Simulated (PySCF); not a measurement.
C₃H₇Se, doublet, at a GFN2-xTB geometry. Base run: CAMB3LYP/6-31G in PySCF.

PySCF was given this input:
```python
from pyscf import gto, scf, dft

mol = gto.Mole()
mol.atom = '''
    C     1.46877991   -0.25432822    0.86543872
    Se    0.41554163   -0.05376735   -0.61628463
    C    -1.18084504    0.70970004    0.26603329
    C    -1.83270670   -0.28399749    1.20658557
    H     2.42848559   -0.71064755    0.70009780
    H     1.39865856    0.49501331    1.63641543
    H    -0.84408946    1.60160783    0.79823436
    H    -1.85627806    1.00627080   -0.53722433
    H    -1.11878517   -0.61767372    1.95705468
    H    -2.67868228    0.18014769    1.71073362
    H    -2.18909363   -1.15487441    0.66002031
'''
mol.basis = '6-31g'
mol.spin = 1
mol.verbose = 4
mol.build()

mf = dft.UKS(mol)
mf.xc = 'camb3lyp'
mf.kernel()
mf.analyze()
```

Variants of this job, named by their change:

```json
[
 {"change": "base", "ΔE vs base (mEh)": "0.000", "fitting functions": "-", "dipole (D)": "1.50"},
 {"change": "auxbasis = cc-pvtz-jkfit", "ΔE vs base (mEh)": "-0.095", "fitting functions": "654", "dipole (D)": "1.50"},
 {"change": "exchange = seminumerical (SGX) (with mf = sgx.sgx_fit(mf, auxbasis='def2-universal-jfit'); with mf.with_df.dfj = True)", "ΔE vs base (mEh)": "-0.302", "fitting functions": "282", "dipole (D)": "1.50"},
 {"change": "auxbasis = cc-pvqz-jkfit", "ΔE vs base (mEh)": "-0.083", "fitting functions": "893", "dipole (D)": "1.50"},
 {"change": "auxbasis = even-tempered beta=1.6", "ΔE vs base (mEh)": "-4.268", "fitting functions": "805", "dipole (D)": "1.52"},
 {"change": "only_dfj = on; auxbasis = def2-universal-jfit", "ΔE vs base (mEh)": "-0.299", "fitting functions": "282", "dipole (D)": "1.50"},
 {"change": "auxbasis = def2-universal-jfit", "ΔE vs base (mEh)": "4445.1", "fitting functions": "282", "dipole (D)": "1.51"},
 {"change": "auxbasis = cc-pvdz-jkfit", "ΔE vs base (mEh)": "120.5", "fitting functions": "542", "dipole (D)": "1.51"},
 {"change": "auxbasis = even-tempered beta=2.0", "ΔE vs base (mEh)": "-4.728", "fitting functions": "548", "dipole (D)": "1.52"},
 {"change": "auxbasis = default (with mf = mf.density_fit())", "ΔE vs base (mEh)": "120.5", "fitting functions": "542", "dipole (D)": "1.51"}
]
```

A fitting set is made for a task (jfit for Coulomb, jkfit for Coulomb and exchange, ri for correlation) and for a family of orbital bases.

Open shells are given as the SCF converged; they aren't shown to be the lowest states, and a large step between rows can be another state.
